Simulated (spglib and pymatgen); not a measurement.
## Zr₅Sb₃Ru: a form to analyse

The cell below is in an arbitrary setting: basis, origin, orientation and order of atoms are not standard.

```
CELL_PARAMETERS angstrom
      4.36595     7.56205     0.00000
      8.73190     0.00000    -5.89962
      0.00000     0.00000    -5.89962
ATOMIC_POSITIONS crystal
  Ru 0.58432 0.45142 0.90029
  Ru 0.58432 0.45142 0.40029
  Sb 0.58432 0.05778 0.54393
  Sb 0.97796 0.45142 0.15029
  Sb 0.97796 0.05778 0.04393
  Sb 0.19068 0.45142 0.65029
  Sb 0.19068 0.84506 0.75665
  Sb 0.58432 0.84506 0.25665
  Zr 0.84022 0.19552 0.40619
  Zr 0.32842 0.45142 0.15029
  Zr 0.32842 0.70732 0.39439
  Zr 0.58432 0.19552 0.90619
  Zr 0.25098 0.11809 0.73362
  Zr 0.25098 0.11809 0.23362
  Zr 0.58432 0.70732 0.89439
  Zr 0.91765 0.78476 0.06695
  Zr 0.84022 0.45142 0.65029
  Zr 0.91765 0.78476 0.56695
```

Task: Reduce this cell to its standard setting and name the space group.

Result: Hexagonal, point group 6/mmm, Pearson symbol hP18; the primitive cell holds 18 atoms. Sites, in one of the equivalent choices of origin:

Space group P6₃/mcm (No. 193); a = b = 8.7319 Å, c = 5.8996 Å, α = β = 90.00°, γ = 120.00°

```tsv
atom	site	symmetry	x	y	z
Zr	4d	3.2	0.3333	0.6667	0.0000
Zr	6g	m2m	0.2559	0.2559	0.7500
Sb	6g	m2m	0.3936	0.3936	0.2500
Ru	2b	-3.m	0.0000	0.0000	0.0000
```

Structure: Materials Project mp-1190262, relaxed with DFT. By spglib and pymatgen, symprec 0.01 Å.
